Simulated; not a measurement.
Input for the program: R-PBE0/def2-TZVPP on C2H6GeO (SMILES C=[CH][GeH2][OH]), a point of a torsion scan.

Input for the program:
```yaml
crystal:
  periodic: [false, false, false]
  atoms:
    - {symbol: C, position_ang: [1.79986614, -0.12787172, 0.11818993]}
    - {symbol: C, position_ang: [0.67987454, 0.17647266, -0.51509650]}
    - {symbol: Ge, position_ang: [-1.05089939, 0.38047865, 0.37699834]}
    - {symbol: O, position_ang: [-2.12681245, -0.89695343, -0.14201940]}
    - {symbol: H, position_ang: [1.82026297, -0.25857532, 1.18918242]}
    - {symbol: H, position_ang: [2.74194689, -0.25690736, -0.39408269]}
    - {symbol: H, position_ang: [0.69932024, 0.29945264, -1.59199997]}
    - {symbol: H, position_ang: [-1.72649899, 1.69951993, 0.06410170]}
    - {symbol: H, position_ang: [-0.95932737, 0.15134660, 1.85567018]}
    - {symbol: H, position_ang: [-2.67345267, -0.74527233, -0.90888771]}
basis:
  gaussian:
    orbitals: def2-TZVPP
hamiltonian:
  xc: {name: PBE0}
scf: {lower_state_search: off}
```

Program output:

```
WARN dft: RAYON_NUM_THREADS=1 ignored (pool sized by the plan → 1); use --threads N
Functional definition: PBE0
these checks for a lower state are left out or cut short: stability, starts, cluster_reference, orbital_swaps, neighbouring_geometries, increment
integrals: 0.14 GiB planned
1266 factors; their error is unknown
mean field: 1.25 GiB planned
mean field evaluation 1: about -60716.7538 eV, gradient 7.1e1 eV
mean field evaluation 2: about -60705.1718 eV, gradient 1.0e2 eV
mean field evaluation 4: about -60726.1546 eV, gradient 5.5e0 eV
mean field evaluation 8: about -60726.2205 eV, gradient 1.2e-1 eV
mean field evaluation 16: about -60726.4942 eV, gradient 5.2e-5 eV
mean field -60726.49424344 eV, -2231.6575015501 hartree, gradient 2.8e-6 eV, S^2 0.000000; 0 other end points of the search recorded, 0 dependent functions left out
reference -60726.49427479 eV, -2231.6575027025 hartree; 29, 29 occupied and 196, 196 virtual orbitals, 1266 factors
Total energy: -60726.49427479 eV, -2231.6575027025 hartree
Checks for a lower state left out: stability, starts, cluster_reference, orbital_swaps, neighbouring_geometries, increment
```

Self-consistency was reached.

Cost: roughly 4 core-seconds.
